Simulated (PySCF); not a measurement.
Excitations are Tamm–Dancoff values on a coarser integration grid. The basis has no diffuse functions, so Rydberg states are missing or too high.

Cartesian coordinates (Å):
SMILES: C(C=O)=C
```xyz
8

C     -1.2168    -0.0785     0.0725
C      0.0246    -0.2952    -0.3565
C      1.1821     0.2611     0.3591
O      2.3312     0.1020     0.0228
H     -2.0818    -0.4788    -0.4395
H     -1.4041     0.5147     0.9613
H      0.2378    -0.8841    -1.2413
H      0.9271     0.8587     1.2600
```
Charge 0, multiplicity 1.

Q: What S1–T1 gap (TDA), total energy and brightest of the four lowest singlets (TDA) does PySCF with TPSSh-D3(BJ)/def2-TZVP // B3LYP-D3(BJ)/def2-TZVP give?

A: 
```
Item                                               Result
-------------------------------------------  ------------
S1–T1 gap (TDA)                                   0.56 eV
total energy                                 -192.0021 Ha
brightest of the four lowest singlets (TDA)       6.75 eV
```
